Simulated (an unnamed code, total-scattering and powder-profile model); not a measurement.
## MgNiAg: reading the sample from its peak shapes and positions

Space group P3m1 (no. 156), a = 2.8931 Å, c = 6.5367 Å.

| site | atom | x | y | z |
| --- | --- | --- | --- | --- |
| 1b | Ag | 1/3 | 2/3 | 0.9856 |
| 1c | Ni | 2/3 | 1/3 | 0.6560 |
| 1a | Mg | 0 | 0 | 0.3517 |

A made-up structure: cell and coordinates come from a PBE relaxation of a made-up starting structure.

Simulated profile: kinematic lines, pseudo-Voigt shape with a Gaussian part from the instrument and a Lorentzian part 0.9λ/(D cos θ) + 4ε tan θ from the sample; no absorption or asymmetry.

Set-up: Cu Kα1+Kα2 X-rays, λ = 1.5406 Å (Kα1); 5° to 90° in steps of 0.01°; instrument width H² = U tan²θ + V tan θ + W with U = 0.00991, V = -0.00257, W = 0.011 deg²; strongest peak 10000 counts, Poisson noise, background 5 % of it at low angle.

Reference scan (large, strain-free, randomly oriented crystallites), peaks as picked:

```
2θ (°)  height  FWHM (°)
13.545    69.3     0.112
27.279    13.3     0.139
35.821    14.9     0.165
38.453   100.0     0.164
41.416    22.0     0.171
45.586    55.2     0.180
55.880     7.6     0.128
56.233     1.2     0.067
64.349    14.9     0.113
64.522     7.2     0.080
66.101     3.7     0.111
66.303     1.7     0.072
68.500    13.1     0.122
68.686     6.5     0.077
71.236     3.3     0.128
71.422     1.7     0.083
72.193     0.7     0.109
75.888     1.3     0.116
77.527     8.8     0.128
77.744     4.3     0.103
79.459    13.2     0.128
79.702     6.2     0.111
82.374     6.7     0.136
82.614     3.6     0.100
```

Second sample, same set-up:

| 2θ (°) | height | FWHM (°) |
| --- | --- | --- |
| 13.550 | 58.3 | 0.585 |
| 27.290 | 12.5 | 0.633 |
| 35.839 | 16.4 | 0.538 |
| 38.480 | 100.0 | 0.682 |
| 41.422 | 23.4 | 0.608 |
| 45.625 | 55.4 | 0.695 |
| 55.939 | 8.2 | 0.846 |
| 64.400 | 14.2 | 0.837 |
| 66.105 | 4.4 | 0.488 |
| 68.553 | 12.1 | 0.796 |
| 71.295 | 3.3 | 0.718 |
| 77.577 | 8.2 | 0.694 |
| 79.522 | 11.9 | 1.014 |
| 82.479 | 7.4 | 1.699 |

Picked widths are read at half the prominence, so those of peaks with close neighbours or at the end of the range are artefacts.

With this source every line has a Kα2 partner of half the height 0.285° tan θ higher; where the pair is resolved both are picked and the widths read narrow. Widths of the Kα1 components of isolated lines, as a doublet fit would give them without noise (reference, second sample): 001 0.104° and 0.580°, 002 0.105° and 0.619°, 100 0.106° and 0.649°, 101 0.106° and 0.659°, 003 0.107° and 0.671°, 012 0.108° and 0.689°, 104 0.118° and 0.815°.

Q: Name the cause of the difference and estimate its size.

The peaks are wider. Take the Kα1 widths H, against H₀ of the reference:

| hkl | 2θ (°) | H (°) | H₀ (°) | β cos θ (10⁻³) | 4 sin θ |
| --- | --- | --- | --- | --- | --- |
| 001 | 13.54 | 0.580 | 0.104 | 9.732 | 0.471 |
| 002 | 27.26 | 0.619 | 0.105 | 10.202 | 0.943 |
| 100 | 35.81 | 0.649 | 0.106 | 10.489 | 1.230 |
| 101 | 38.45 | 0.659 | 0.106 | 10.576 | 1.317 |
| 003 | 41.41 | 0.671 | 0.107 | 10.673 | 1.414 |
| 012 | 45.58 | 0.689 | 0.108 | 10.809 | 1.550 |
| 104 | 68.50 | 0.815 | 0.118 | 11.510 | 2.251 |

With β = H − H₀²/H in radians, a Williamson–Hall line β cos θ = 0.9λ/D + 4ε sin θ has intercept 9.261×10⁻³ and slope 0.999×10⁻³, so D ≈ 15 nm and ε ≈ 0.0010.

The simulation used crystallites of 15 nm and microstrain 0.001.

Cost of the run (unnamed code, cell relaxation, PBE, spin-polarised, MgNiAg, 3 atoms, k-mesh 10×10×4, cutoff 420 eV): 32 s of wall time on 4 threads of Arm Neoverse V1, shared host.

[Logs are printed without paths, hosts, clocks, repeated set-up lines and the standing remarks that a program may print on its own settings, such as how far it seeks lower states.]

[A formula made up here can match a known compound.]
